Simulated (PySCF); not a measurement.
Gas-phase reaction: SH + H ⇌ H2S

Energies from PySCF, thermal terms from the rigid-rotor harmonic-oscillator model, ideal gas at 1 bar. The comparison is the NASA 1993 polynomial table, which mixes measured and estimated data. † marks an energy on the PBE0/def2-TZVP geometry and frequencies; other levels use their own. Open shells (unrestricted): SH (multiplicity 2), H (multiplicity 2); the rest are closed-shell singlets. Spin-orbit splitting is ignored; it lowers the true energy and changes the entropy of SH. The table's entry may be an old estimate for SH (not checked at source).

ωB97M-V/def2-TZVP† gives ΔH°(298 K) = -381.4 kJ.

### Question
What does PBE/def2-SVP give, and where does the table lie?

### Answer
PBE/def2-SVP: -371.0 kJ. Table: -377.8 kJ.
